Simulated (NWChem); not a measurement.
```
            SMILES   formula       geometry optimised at
-  ---------------  --------  --------------------------
A  O=C[SiH2][SiH3]   CH6OSi2  B3LYP/6-31G* (spherical d)
B   O[Si@@H]1C=NC1  C2H5NOSi  B3LYP/6-31G* (spherical d)
C      C[SiH2]OC#N  C2H5NOSi  B3LYP/6-31G* (spherical d)
D    C1=NCO[SiH2]1  C2H5NOSi  B3LYP/6-31G* (spherical d)
```

Task: Rank by dipole moment, lowest first, as NWChem gives it at PBE0/def2-SVP. Flexible species stand in one conformer each, which need not be the lowest.

Result: D (0.89 D), B (1.60 D), A (2.09 D), C (4.87 D)
